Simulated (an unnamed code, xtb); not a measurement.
Pulling on the Si1–Si2 bond in H4Si2 (SMILES [SiH2]=[SiH2]) (multiplicity 1 held, fragments rigid). Energies count from the point at 2.159 Å.
Geometry at that point (charge 0, multiplicity 1):
```xyz
6

Si    -1.063    -0.034     0.183
Si     1.063     0.034    -0.183
H     -1.879     1.172    -0.074
H     -1.802    -1.286    -0.083
H      1.879    -1.172     0.074
H      1.802     1.286     0.083
```

R- and RO- levels are restricted; in cc, def2 and unpolarised 6-31G sets they are followed outwards from rest. Unrestricted levels (U-) break spin symmetry where that is lower. Levels need not reach the same state.

Correlated levels freeze the cores.

Programs: unnamed code (Gaussian orbitals); xtb for the GFN methods.  The GFN methods have no spin term and hold the electronic entropy of 300 K.

**Question.** One of these levels gives 50.59 kcal/mol for the energy at R = 6.908 Å. Which?
A. GFN2-xTB
B. R-HF/cc-pV(D+d)Z
C. U-MP2/cc-pV(D+d)Z

**Answer.** A, GFN2-xTB. The others give 61.77 (R-HF/cc-pV(D+d)Z), 73.39 (U-MP2/cc-pV(D+d)Z)

Doubts at one or more of the structures used: a restricted determinant that unrestricted orbitals would lower (R-HF/cc-pV(D+d)Z); a spin-contaminated determinant (U-MP2/cc-pV(D+d)Z).

The unnamed code is an electronic-structure program.
